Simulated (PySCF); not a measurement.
Gas-phase reaction: Sb + 3 HI ⇌ SbI3 + 3 H

Energies from PySCF, thermal terms from the rigid-rotor harmonic-oscillator model, ideal gas at 1 bar. † marks an energy on the PBE0/def2-TZVP geometry and frequencies. MP2 and CCSD(T) freeze the core. Open shells (unrestricted): Sb (multiplicity 4), H (multiplicity 2); the rest are closed-shell singlets. I, Sb: scalar-relativistic def2 core potential, no spin-orbit coupling. MP2 isn't extrapolated to the basis-set limit. CCSD(T) isn't extrapolated to the basis-set limit.

```csv
level,"ΔH°(298 K), kJ"
CCSD(T)/def2-TZVPP†,333
M06-2X/def2-TZVP†,318
MP2/def2-SVP†,303
PBE/def2-TZVP†,___
r2SCAN/def2-TZVP†,___
ωB97X-V/def2-TZVP†,___
```

### Question
What belongs in the gaps?

### Answer

- PBE/def2-TZVP†, ΔH°(298 K), kJ: 232
- r2SCAN/def2-TZVP†, ΔH°(298 K), kJ: 260
- ωB97X-V/def2-TZVP†, ΔH°(298 K), kJ: 265
